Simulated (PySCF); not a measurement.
BCl2H3O2Si, SMILES OB(O)[SiH](Cl)Cl.

The structure is a stationary point at B3LYP-D3(BJ)/def2-SVP. The structure was generated by enumeration, and PubChem lists no compound with its InChIKey, so it may never have been made. Other conformers were not sampled.

Vertical ionisation energy (IE) and electron affinity (EA) in eV. Rows of orbital energies are one-electron estimates. Where ΔSCF, EOM or ADC give a negative EA the extra electron is unbound and the value depends on the basis.

```
level                                              IE    EA
-----------------------------------------------  ----  ----
−ε(HOMO), −ε(LUMO), CAM-B3LYP/def2-TZVP (PySCF)   ___   ___
−ε(HOMO), −ε(LUMO), PBE/def2-TZVP (PySCF)        7.06  1.91
```

### Question
Some entries are withheld; supply them. (The exact figures need the calculation; the answer reports its results.)

### Answer

- −ε(HOMO), −ε(LUMO), CAM-B3LYP/def2-TZVP (PySCF), IE: 9.77
- −ε(HOMO), −ε(LUMO), CAM-B3LYP/def2-TZVP (PySCF), EA: -0.09
